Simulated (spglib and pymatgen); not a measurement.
Space group Fm-3m (No. 225); a = b = c = 8.5691 Å, α = β = γ = 90.00°

```csv
atom,site,symmetry,x,y,z
Rb,8c,-43m,0.2500,0.2500,0.2500
Li,4b,m-3m,0.5000,0.5000,0.5000
In,4a,m-3m,0.0000,0.0000,0.0000
F,24e,4m.m,0.0000,0.0000,0.2471
```

Task: Compute the powder pattern for Cu Kα1 radiation (λ = 1.54056 Å).

Result: Simulated powder pattern, Cu Kα1, λ = 1.54056 Å (kinematic, ideal powder, no thermal factors, no anomalous dispersion; the 30 strongest lines at most, above 1 %, up to 2θ = 90°):

| 2θ (°) | d (Å) | I/Imax (%) | hkl |
|---|---|---|---|
| 17.91 | 4.947 | 44 | (111) |
| 29.46 | 3.030 | 100 | (220) |
| 34.69 | 2.584 | 25 | (311) |
| 36.29 | 2.474 | 17 | (222) |
| 42.15 | 2.142 | 48 | (400) |
| 46.14 | 1.966 | 10 | (331) |
| 52.26 | 1.749 | 40 | (422) |
| 55.69 | 1.649 | 8.5 | (511)+(333) |
| 61.13 | 1.515 | 29 | (440) |
| 64.25 | 1.448 | 8.1 | (531) |
| 69.29 | 1.355 | 18 | (620) |
| 72.24 | 1.307 | 2.7 | (533) |
| 73.21 | 1.292 | 4.4 | (622) |
| 77.04 | 1.237 | 9.2 | (444) |
| 79.87 | 1.200 | 4.3 | (551)+(711) |
| 84.55 | 1.145 | 21 | (642) |
| 87.33 | 1.116 | 5.0 | (731)+(553) |

Structure: Materials Project mp-1113733, relaxed with DFT. By spglib and pymatgen, symprec 0.01 Å.
